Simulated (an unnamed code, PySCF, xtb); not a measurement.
Gas-phase reaction in SMILES: C1CC12CC2 + 6 [H][H] (H2) -> 5 C (CH4)
Geometries: B3LYP-D3(BJ)/def2-TZVP minima from the unnamed code.

Property: energy of full hydrogenation (0 K, with B3LYP-D3(BJ) harmonic zero-point energies from PySCF), in kcal/mol. Valence correlation only, unless marked. No spin-orbit coupling. Non-relativistic. CBS marks a two-point X^-3 extrapolation of the correlation energy; Hartree-Fock from the larger set. [CCSD(T)-MP2]/basis is that difference in the basis named.

```json
[
 {"level": "GFN2-xTB", "program": "xtb", "energy of full hydrogenation (kcal/mol)": "-132.9"}
]
```

**Question.** What does RI-MP2/CBS(cc-pVTZ,cc-pVQZ)+[CCSD(T)-MP2]/cc-pVTZ (unnamed code) give?

**Answer.** -129.8 kcal/mol, so GFN2-xTB differs from it by -3.1 kcal/mol.
